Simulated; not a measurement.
Someone proposes this structure and relaxes it. [C4H9Si]+ (intended: bonds 1 C–C, 9 C–H, 3 C–Si), torsions set: C1-C2-Si3-C4 = 180 deg, C4-Si3-C5-H12 = -60 deg.

```xyz
14

C      2.4078    -0.6180    -0.1235
C      1.5322     0.3870    -0.1034
Si    -0.3198     0.1828    -0.0012
C     -1.3809     1.7321     0.0147
C     -1.0974    -1.5236     0.1148
H      2.1177    -1.6549    -0.0809
H      3.4710    -0.4294    -0.1762
H      1.9129     1.4033    -0.1379
H     -2.0987     1.7347    -0.8036
H     -1.9591     1.8046     0.9361
H     -0.7830     2.6399    -0.0672
H     -1.6628    -1.6404     1.0404
H     -0.3485    -2.3149     0.0940
H     -1.7913    -1.7034    -0.7060
```
Charge +1, spin multiplicity 1.

**Question.** What does the optimisation end at, by PBE0/def2-TZVP, restricted?

**Answer.** After 59 energy evaluations the energy has fallen by 3.06 kcal/mol and the intended bonds are there. The end point (C1): minimum. The set torsions now read -179, -67°.

Final geometry:
```xyz
14

C      2.3311    -0.6284    -0.1634
C      1.4952     0.4212    -0.1470
Si    -0.2852     0.2001     0.0266
C     -1.3714     1.6660     0.0094
C     -1.0234    -1.4619     0.1961
H      1.9855    -1.6539    -0.0765
H      3.4046    -0.4980    -0.2646
H      1.8993     1.4267    -0.2366
H     -1.6392     1.8818    -1.0345
H     -2.3013     1.4923     0.5546
H     -0.8649     2.5499     0.4032
H     -1.4613    -1.5512     1.1981
H     -0.3180    -2.2789     0.0486
H     -1.8510    -1.5658    -0.5139
```

Bonds are judged by distance (1.2 times the sum of covalent radii, 1.32 for bridging hydrogen, 1.5 where pieces are held stiffly; atoms across a flat four-ring of two O, N, S or halogen bridges, and doubly bridged s-block atoms, are not joined).
